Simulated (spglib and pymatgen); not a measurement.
VMo: one structure

Consider the following.

```yaml
crystal:
  lattice:
    - [1.53728, -2.22403, 0.00000]
    - [1.53728, 2.22403, 0.00000]
    - [0.00000, 0.00000, 4.22901]
  atoms:
    - { symbol: V, position: [0.50000, 0.50000, 0.50000] }
    - { symbol: Mo, position: [0.00000, 0.00000, 0.00000] }
```

Problem. Find the space group, the conventional cell and the occupied Wyckoff positions.

Solution. Orthorhombic, point group mmm, Pearson symbol oS4; the primitive cell holds 2 atoms. Sites, in one of the equivalent choices of origin:

Space group Cmmm (No. 65); a = 3.075 Å, b = 4.448 Å, c = 4.229 Å, α = 90.00°, β = 90.00°, γ = 90.00°

| atom | site | symmetry | x | y | z |
|---|---|---|---|---|---|
| V | 2c | mmm | 0.0000 | 0.5000 | 0.5000 |
| Mo | 2a | mmm | 0.0000 | 0.0000 | 0.0000 |

The structure is the DFT-relaxed one (GGA, GGA+U or r2SCAN) of Materials Project entry mp-1216323. (spglib and pymatgen; tolerance 0.01 Å.)
